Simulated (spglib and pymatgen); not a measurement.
**LiNbF$_{6}$: one structure**

This cell was written in a non-standard basis with a shifted origin.

```xyz
8
Lattice="0.0000 2.9529 9.1140 0.0000 2.9529 -4.5570 -2.5573 1.4765 -9.1140" Properties=species:S:1:pos:R:3 pbc="T T T"
F     -2.4799     3.3800    -4.0107
F     -2.5177     2.9462    -8.5677
F     -2.1231     6.0833    -4.0106
F     -0.9192     3.1740    -6.2430
F     -0.5624     2.9244    -1.6861
F     -0.5246     3.3582     2.8709
Li    -1.5211     4.6287     1.7087
Nb    -1.5211     4.6287    -5.1269
```

Task: Find the space group, the conventional cell and the occupied Wyckoff positions.

Result: Trigonal, point group -3, Pearson symbol hR8; the primitive cell holds 8 atoms. Sites, in one of the equivalent choices of origin:

Space group R-3, hexagonal axes (No. 148); a = 5.1146 Å, b = 5.1146 Å, c = 13.6710 Å, α = 90.00°, β = 90.00°, γ = 120.00°

```tsv
atom	site	symmetry	x	y	z
Li	3b	-3.	0.0000	0.0000	0.5000
Nb	3a	-3.	0.0000	0.0000	0.0000
F	18f	1	0.3848	0.0049	0.2517
```

Structure: Materials Project mp-1078799, relaxed with DFT. By spglib and pymatgen, symprec 0.01 Å.
